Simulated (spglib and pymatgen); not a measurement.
An unreduced description of a crystal follows.

```
AlGa(CuSe2)2
1.0
    4.91232     4.51428    -1.63191
   -6.29595    -0.98401    -2.56232
  -10.79958    -1.11815     2.62151
Al Cu Ga Se
1 2 1 4
Cartesian
 -9.01893   0.33257  -0.87368
 -3.61914   0.89165  -2.18444
 -0.71490   3.36125  -1.06386
 -6.11469   2.80218   0.24690
 -5.20335   2.72990  -2.04045
-10.59380   2.17291  -0.69032
 -7.23284   0.66321   0.73914
 -1.83748   1.26255  -0.57270
```

Task: Reduce this cell to its standard setting and name the space group.

Result: Tetragonal, point group -4, Pearson symbol tI16; the primitive cell holds 8 atoms. Sites, in one of the equivalent choices of origin:

Space group I-4 (No. 82); a = b = 5.654 Å, c = 11.169 Å, α = β = γ = 90.00°

```
atom  site  symmetry       x       y       z
----  ----  --------  ------  ------  ------
Al      2b      -4..  0.0000  0.0000  0.5000
Ga      2c      -4..  0.0000  0.5000  0.2500
Cu      2d      -4..  0.5000  0.0000  0.2500
Cu      2a      -4..  0.0000  0.0000  0.0000
Se      8g         1  0.2524  0.2473  0.3763
```

Structure: Materials Project mp-1228950, relaxed with DFT. By spglib and pymatgen, symprec 0.01 Å.
